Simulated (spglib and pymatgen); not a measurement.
Space group P6₃/mmc (No. 194); a = 9.5887 Å, b = 9.5887 Å, c = 3.4114 Å, α = 90.00°, β = 90.00°, γ = 120.00°

| atom | site | symmetry | x | y | z |
|---|---|---|---|---|---|
| In | 2d | -6m2 | 0.6667 | 0.3333 | 0.2500 |
| Cl | 6h | mm2 | 0.2182 | 0.4363 | 0.2500 |

All Cl atoms are moved by 0.15 Å along [010], the rest is kept.

### Question
Which space group has the crystal after this change?

### Answer
Orthorhombic, point group mm2 (order 4, from 24), Pearson symbol oS16. (No energy is implied.) Sites in one of the equivalent settings:

Space group Ama2 (No. 40); a = 3.4114 Å, b = 16.6081 Å, c = 9.5887 Å, α = 90.00°, β = 90.00°, γ = 90.00°

| atom | site | symmetry | x | y | z |
|---|---|---|---|---|---|
| In | 4b | m.. | 0.2500 | 0.3333 | 0.0000 |
| Cl | 4b | m.. | 0.2500 | 0.1091 | 0.3429 |
| Cl | 4b | m.. | 0.2500 | 0.1091 | 0.6884 |
| Cl | 4b | m.. | 0.7500 | 0.2182 | 0.0156 |

The structure is the DFT-relaxed one (GGA, GGA+U or r2SCAN) of Materials Project entry mp-862983. Worked out with spglib and pymatgen to 0.01 Å.
